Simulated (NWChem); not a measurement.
|  | SMILES | formula | geometry optimised at |
|---|---|---|---|
| A | CSCC=O | C3H6OS | PBE0/def2-SVP |
| B | C=C=CCN | C4H7N | PBE0/def2-SVP |
| C | NCCC#C | C4H7N | PBE0/def2-SVP |
| D | C(/F)(=C\F)[SiH3] | C2H4F2Si | B3LYP/6-31G* (spherical d) |

Rank by dipole moment, lowest first, as NWChem gives it at TPSSh/def2-TZVP. Flexible species stand in one conformer each, which need not be the lowest.

D (0.21 D), B (0.93 D), C (1.25 D), A (1.52 D)
